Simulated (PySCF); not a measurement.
Highest occupied level (eV) of eight silicon and germanium compounds: PBE beside PBE0, computed with PySCF for isolated molecules in the bases named; differences from unrounded values. The eight are the first of their class met in an unordered collection, after screening for sound electronic states; none was chosen by its value. Each molecule has one DFT geometry for both levels.

| molecule | basis | PBE0 | PBE | difference |
|---|---|---|---|---|
| C₅H₁₀Si, SMILES C=C[SiH2]/C=C/C | def2-TZVP | -7.41 | … | … |
| C3H9FSi, SMILES [Si@@H](CC)(C)F | def2-TZVP | -8.35 | -7.01 | 1.34 |
| C2H3ClO2Si, SMILES Cl[SiH]1OC=CO1 | def2-TZVP | -6.57 | -5.38 | 1.19 |
| SiCl2Br2, SMILES Cl[Si](Cl)(Br)Br | def2-TZVP | -8.84 | -7.53 | 1.31 |
| CH8GeOSi, SMILES [GeH2]([SiH3])[CH2]O | def2-TZVP | -7.28 | … | … |
| GeH₇NOSi, SMILES N[SiH2][O][GeH3] | def2-TZVP | -7.73 | -6.29 | 1.43 |
| C₃H₉NSi, SMILES NC/C=C/[SiH3] | def2-TZVP | -7.04 | -5.63 | 1.40 |
| C2H8O2Si2, SMILES O[Si@H]1C[SiH2]CO1 | def2-TZVP | -7.79 | … | … |

### Question
What belongs in the gaps? (An estimate is asked for; the answer gives what the named calculation found.)

### Answer

- CH8GeOSi, SMILES [GeH2]([SiH3])[CH2]O, PBE: -5.92
- CH8GeOSi, SMILES [GeH2]([SiH3])[CH2]O, difference: 1.36
- C2H8O2Si2, SMILES O[Si@H]1C[SiH2]CO1, PBE: -6.39
- C2H8O2Si2, SMILES O[Si@H]1C[SiH2]CO1, difference: 1.40
- C₅H₁₀Si, SMILES C=C[SiH2]/C=C/C, PBE: -6.32
- C₅H₁₀Si, SMILES C=C[SiH2]/C=C/C, difference: 1.09

PBE lies below PBE0 in 0 and above it in 8 of the eight; the mean signed difference is 1.31 and the largest 1.43 eV.
